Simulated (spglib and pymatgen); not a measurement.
Space group P2₁/c (No. 14); a = 7.7709 Å, b = 7.2205 Å, c = 10.7067 Å, α = γ = 90.00°, β = 117.30°

```tsv
atom	site	symmetry	x	y	z
Cs	4e	1	0.3601	0.2835	0.3349
Cr	2a	-1	0.0000	0.0000	0.0000
H	4e	1	0.2195	0.7960	0.2677
H	4e	1	0.8395	0.4033	0.0049
F	4e	1	0.0204	0.7394	0.4447
F	4e	1	0.2591	0.0355	0.0618
F	4e	1	0.0518	0.9108	0.1808
F	4e	1	0.6604	0.2257	0.1770
F	4e	1	0.2635	0.5050	0.0291
```

### Question
List all atoms of the conventional cell.

### Answer
34 atoms, in fractional coordinates:

```tsv
atom	x	y	z
Cs	0.3601	0.2165	0.8349
Cs	0.3601	0.2835	0.3349
Cs	0.6399	0.7165	0.6651
Cs	0.6399	0.7835	0.1651
Cr	0.0000	0.0000	0.0000
Cr	0.0000	0.5000	0.5000
H	0.2195	0.7040	0.7677
H	0.2195	0.7960	0.2677
H	0.7805	0.2040	0.7323
H	0.7805	0.2960	0.2323
H	0.1605	0.5967	0.9951
H	0.1605	0.9033	0.4951
H	0.8395	0.0967	0.5049
H	0.8395	0.4033	0.0049
F	0.0204	0.7394	0.4447
F	0.0204	0.7606	0.9447
F	0.9796	0.2394	0.0553
F	0.9796	0.2606	0.5553
F	0.2591	0.0355	0.0618
F	0.2591	0.4645	0.5618
F	0.7409	0.5355	0.4382
F	0.7409	0.9645	0.9382
F	0.0518	0.5892	0.6808
F	0.0518	0.9108	0.1808
F	0.9482	0.0892	0.8192
F	0.9482	0.4108	0.3192
F	0.3396	0.7257	0.3230
F	0.3396	0.7743	0.8230
F	0.6604	0.2257	0.1770
F	0.6604	0.2743	0.6770
F	0.2635	0.5050	0.0291
F	0.2635	0.9950	0.5291
F	0.7365	0.0050	0.4709
F	0.7365	0.4950	0.9709
```

Structure: Materials Project mp-1204482, relaxed with DFT. Worked out with spglib and pymatgen to 0.01 Å.
